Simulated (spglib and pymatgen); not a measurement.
Space group P4/nmm, origin choice 1 (No. 129); a = b = 3.5091 Å, c = 7.9466 Å, α = β = γ = 90.00°

```csv
atom,site,symmetry,x,y,z
Nb,2c,4mm,0.5000,0.0000,0.2535
Si,2a,-4m2,0.0000,0.0000,0.0000
As,2c,4mm,0.0000,0.5000,0.3864
```

Which reflections appear in the electron diffraction pattern down [010]?

one of each Friedel pair, out to 0.62 1/Å (kinematic intensities, thin crystal, no double diffraction; above 0.5 % of the strongest):

```json
[
 {"hkl": "002", "g (1/Å)": "0.252", "d (Å)": "3.973", "I (%)": "9.2"},
 {"hkl": "101", "g (1/Å)": "0.312", "d (Å)": "3.210", "I (%)": "14"},
 {"hkl": "1 0 -1", "g (1/Å)": "0.312", "d (Å)": "3.210", "I (%)": "14"},
 {"hkl": "003", "g (1/Å)": "0.378", "d (Å)": "2.649", "I (%)": "43"},
 {"hkl": "102", "g (1/Å)": "0.380", "d (Å)": "2.630", "I (%)": "23"},
 {"hkl": "1 0 -2", "g (1/Å)": "0.380", "d (Å)": "2.630", "I (%)": "23"},
 {"hkl": "103", "g (1/Å)": "0.473", "d (Å)": "2.114", "I (%)": "80"},
 {"hkl": "1 0 -3", "g (1/Å)": "0.473", "d (Å)": "2.114", "I (%)": "80"},
 {"hkl": "004", "g (1/Å)": "0.503", "d (Å)": "1.987", "I (%)": "13"},
 {"hkl": "200", "g (1/Å)": "0.570", "d (Å)": "1.755", "I (%)": "100"},
 {"hkl": "104", "g (1/Å)": "0.578", "d (Å)": "1.729", "I (%)": "1.9"},
 {"hkl": "1 0 -4", "g (1/Å)": "0.578", "d (Å)": "1.729", "I (%)": "1.9"},
 {"hkl": "201", "g (1/Å)": "0.584", "d (Å)": "1.713", "I (%)": "0.6"},
 {"hkl": "2 0 -1", "g (1/Å)": "0.584", "d (Å)": "1.713", "I (%)": "0.6"},
 {"hkl": "202", "g (1/Å)": "0.623", "d (Å)": "1.605", "I (%)": "3.6"},
 {"hkl": "2 0 -2", "g (1/Å)": "0.623", "d (Å)": "1.605", "I (%)": "3.6"}
]
```

Coordinates from mp-21907 of the Materials Project (computed, not measured). By spglib and pymatgen, symprec 0.01 Å.
